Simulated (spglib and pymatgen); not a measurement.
Space group Pnma (No. 62); a = 10.150 Å, b = 4.243 Å, c = 10.912 Å, α = β = γ = 90.00°

```
atom  site  symmetry       x       y       z
----  ----  --------  ------  ------  ------
Ba      4c       .m.  0.2473  0.2500  0.1748
Al      4c       .m.  0.1004  0.2500  0.4531
Al      4c       .m.  0.0410  0.2500  0.8822
Si      4c       .m.  0.0236  0.7500  0.3444
Si      4c       .m.  0.3544  0.2500  0.4588
```

All Ba atoms are moved by 0.15 Å along [110], the rest is kept.

Task: Give the symmetry of the changed crystal and its independent sites.

Result: Monoclinic, point group m (order 2, from 8), Pearson symbol mP20. Geometry alone; nothing is said of energy. Sites in one of the equivalent settings:

Space group Pc (No. 7); a = 4.2427 Å, b = 10.9119 Å, c = 10.1501 Å, α = 90.00°, β = 90.00°, γ = 90.00°

| atom | site | symmetry | x | y | z |
|---|---|---|---|---|---|
| Ba | 2a | 1 | 0.7364 | 0.0752 | 0.2391 |
| Ba | 2a | 1 | 0.2364 | 0.5752 | 0.2337 |
| Al | 2a | 1 | 0.7500 | 0.2031 | 0.8996 |
| Al | 2a | 1 | 0.2500 | 0.2969 | 0.1004 |
| Al | 2a | 1 | 0.7500 | 0.3678 | 0.4590 |
| Al | 2a | 1 | 0.2500 | 0.1322 | 0.5410 |
| Si | 2a | 1 | 0.7500 | 0.4056 | 0.0236 |
| Si | 2a | 1 | 0.2500 | 0.0944 | 0.9764 |
| Si | 2a | 1 | 0.7500 | 0.2088 | 0.6456 |
| Si | 2a | 1 | 0.2500 | 0.2912 | 0.3544 |

Structure: Materials Project mp-5506, relaxed with DFT. (spglib and pymatgen; tolerance 0.01 Å.)
